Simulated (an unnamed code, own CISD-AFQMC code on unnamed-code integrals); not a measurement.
C3H4O, SMILES `C=CC=O` (C–C–C–O torsion 180°) (charge 0, multiplicity 1).

Z-matrix (Å, degrees):
```
C
C 1 1.3312
H 2 1.0820 1 122.20
H 1 1.0841 2 122.34 3 0.00
H 2 1.0848 3 116.87 1 180.00
C 1 1.4702 4 116.61 2 180.00
O 6 1.2079 1 124.31 4 0.01
H 6 1.1108 7 121.00 1 -179.97
```
Charge 0, spin multiplicity 1.

Frozen-core correlation energies in cc-pVDZ at a geometry from B3LYP-D3(BJ)/def2-TZVP, on an HF energy of -190.77865 Ha (<S^2> = 0.00, restricted and unstable towards unrestricted orbitals). Wave-function levels are from the unnamed code, the walk from an own CISD-AFQMC code on the unnamed code integrals (time step 0.005/Ha, trial state from CCSD amplitudes, largest double 0.11).

| level | correlation energy (mHa) |
|---|---|
| MP2 | -572.9 |
| CCSD | -605.5 |
| CCSD(T) | -627.1 |

Problem. What correlation energy does phaseless AFQMC give, and where does it lie among these levels?

Solution. -629.2 ± 0.4 mHa (one standard error). AFQMC minus each level: MP2 -56.3 mHa, CCSD -23.7 mHa, CCSD(T) -2.1 mHa.
